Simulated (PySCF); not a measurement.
Gas-phase reaction: GeH3Cl + O3 + HOCl = GeCl2 + 2 H2O2

Computed with PySCF (xtb for GFN2) and rigid-rotor harmonic-oscillator thermochemistry at 1 bar. S°(298 K) at PBE0/def2-TZVP differs from the NASA 1993 table for H2O2 (-8 J/mol/K); whether the harmonic model or the table's entry is off was not settled. † marks an energy on the PBE0/def2-TZVP geometry and frequencies; other levels use their own. MP2 and CCSD(T) freeze the core. All species are closed-shell singlets. B3LYP is the form with VWN-RPA correlation. Ge: all electrons, no relativistic terms. No R ln 2 is added for the mirror-image form of H2O2. MP2 isn't extrapolated to the basis-set limit; its ΔH°(298 K) is -381.9 kJ in def2-SVP and -400.7 kJ in def2-TZVPP. CCSD(T) isn't extrapolated to the basis-set limit; its ΔH°(298 K) is -415.1 kJ in def2-SVP and -426.7 kJ in def2-TZVPP. The harmonic model lacks anharmonicity and excited electronic states, which grow with temperature; levels with a mode under 35 cm⁻¹ are left out. Strong static correlation: O3. Internal rotation in H2O2 is treated as a harmonic vibration of one conformer, which makes the entropy rough. Warning, large T1 diagnostic: O3 (CCSD(T)/def2-TZVPP†). Warning, point group unlike the PBE0 one: H2O2 (GFN2-xTB).

```csv
level,"ΔE electronic, kJ","ΔH°(298 K), kJ","ΔS°(298 K), J/K","ΔG°(2000 K), kJ"
B3LYP/def2-TZVP†,-480,-450,11,-468
BLYP/def2-TZVP†,-441,-411,11,-429
CCSD(T)/def2-TZVPP†,-457,-427,11,-444
GFN2-xTB,-631,-603,18,-633
MP2/def2-SVP†,-412,-382,11,-400
PBE/def2-SVP,-411,-382,14,-403
PBE/def2-TZVP†,-421,-392,11,-409
PBE0/def2-TZVP,-471,-441,11,-459
r2SCAN/def2-TZVP†,-440,-410,11,-428
ωB97M-V/def2-TZVP†,-497,-467,11,-485
```
ΔH° is lowest at GFN2-xTB and highest at MP2/def2-SVP†. No reference value is set beside these.
